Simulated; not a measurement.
A set of related cells and their volume per atom.

Cell A: Ca (fcc, Fm-3m), 1 atom in the cell, k-point mesh 18×18×18 on the run's own vectors.
```
Ca
1.0
    0.00000     2.76322     2.76322
    2.76322     0.00000     2.76322
    2.76322     2.76322     0.00000
Ca
1
Direct
  0.00000   0.00000   0.00000
```

Cell B: Ca (hcp, P6₃/mmc), 2 atoms in the cell; this is a cell whose start was taken from, or built on, an entry of a structure database, and that this text hasn't matched to a measured one, k-point mesh 18×18×10 on the run's own vectors.
```yaml
crystal:
  lattice:
    - [3.90777, 0.00000, 0.00000]
    - [-1.95388, 3.38423, 0.00000]
    - [0.00000, 0.00000, 6.40859]
  atoms:
    - { symbol: Ca, position: [0.33333, 0.66667, 0.25000] }
    - { symbol: Ca, position: [0.66667, 0.33333, 0.75000] }
```

Cell C: Ca (bcc, Im-3m), 1 atom in the cell, k-point mesh 20×20×20 on the run's own vectors.
```yaml
crystal:
  lattice:
    - [-2.19061, 2.19061, 2.19061]
    - [2.19061, -2.19061, 2.19061]
    - [2.19061, 2.19061, -2.19061]
  atoms:
    - { symbol: Ca, position: [0.00000, 0.00000, 0.00000] }
```

Plane-wave PAW calculations with the program, its default PAW set. Each column's cells are at rest at that level. Cells are local rest points, mostly with their start's symmetry. The meshes named are those of the closing points.

Values (Å³):

| system | PBE | r2SCAN (own geometry) |
|---|---|---|
| A | 42.20 | 43.14 |
| B | 42.38 | 43.44 |
| C | 42.05 | 43.22 |

With PBE the value is lowest for C and highest for B. With r2SCAN (own geometry) the value is lowest for A and highest for B.
